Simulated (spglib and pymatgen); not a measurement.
# PrBS$_{3}$ structure problem

```cif
data_B4Pr4S12
_chemical_formula_sum 'Pr4 B4 S12'
_space_group_name_H-M_alt 'Pna21'
_space_group_IT_number 33
_space_group_name_Hall 'P 2c -2n'
_cell_length_a 7.66743
_cell_length_b 6.02902
_cell_length_c 8.97747
_cell_angle_alpha 90.000
_cell_angle_beta 90.000
_cell_angle_gamma 90.000
loop_
_atom_site_label
_atom_site_type_symbol
_atom_site_symmetry_multiplicity
_atom_site_Wyckoff_symbol
_atom_site_fract_x
_atom_site_fract_y
_atom_site_fract_z
_atom_site_occupancy
Pr1 Pr 4 a 0.38578 0.42834 0.43300 1
B1 B 4 a 0.14640 0.40374 0.10459 1
S1 S 4 a 0.17291 0.16492 0.22650 1
S2 S 4 a 0.20383 0.13373 0.63538 1
S3 S 4 a 0.00186 0.40465 0.94636 1
```

Q: Which lines does a powder of this crystal give with Cu Kα radiation (λ = 1.54184 Å)?

A: Simulated powder pattern, Cu Kα, λ = 1.54184 Å (kinematic, ideal powder, no thermal factors, no anomalous dispersion; the 30 strongest lines at most, above 1 %, up to 2θ = 90°):

```tsv
2θ (°)	I/Imax (%)	hkl
17.72	41	(011)
18.72	67	(110)
19.78	63	(002)
21.20	85	(111)
25.26	100	(201)
27.37	32	(112)
30.67	31	(202)
33.46	84	(121)
34.16	47	(212)
35.48	64	(113)
35.88	30	(022)
37.82	54	(122)
38.15	54	(203)
38.25	29	(310)
39.32	31	(221)
39.59	42	(311)
40.18	32	(004)
43.42	14	(312)
44.25	21	(123)
44.67	15	(114)
46.29	13	(031)
46.59	15	(320)
49.26	17	(313)
55.54	28	(232)
56.68	14	(314)
61.30	17	(125)
66.24	21	(512)
67.12	13	(234)
68.44	17	(431)
75.55	15	(433)
```

Coordinates from mp-862754 of the Materials Project (computed, not measured). By spglib and pymatgen, symprec 0.01 Å.
